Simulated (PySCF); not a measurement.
Gas-phase reaction: AlH₃.NH₃ + 2 C₃H₅ (allyl) → Al(CH₃)₂NH₂ + 2 C₂H₄

Method: PySCF energies plus ideal-gas RRHO corrections (1 bar). † marks an energy on the PBE0/def2-TZVP geometry and frequencies. MP2 freezes the core. Open shells (unrestricted): C₃H₅ (allyl) (multiplicity 2); the rest are closed-shell singlets. Adducts (AlH₃.NH₃) have no counterpoise correction, and HF, PBE, BLYP, B3LYP and PBE0 lack dispersion. AlH₃.NH₃, Al(CH₃)₂NH₂: computed as isolated molecules; such fragments, hydroxides, amides, oligomers or adducts are transient or little studied in the gas. MP2 isn't extrapolated to the basis-set limit. Warning, spin contamination: C₃H₅ (allyl) (MP2/def2-TZVPP†).

```
level              ΔH°(298 K), kJ
-----------------  --------------
BLYP/def2-TZVP†                 …
M06-2X/def2-TZVP†            -356
MP2/def2-TZVPP†              -397
PBE/def2-TZVP†                  …
PBE0/def2-QZVP†              -304
```

Question: What belongs in the gaps?

Answer: 
- BLYP/def2-TZVP†, ΔH°(298 K), kJ: -304
- PBE/def2-TZVP†, ΔH°(298 K), kJ: -306
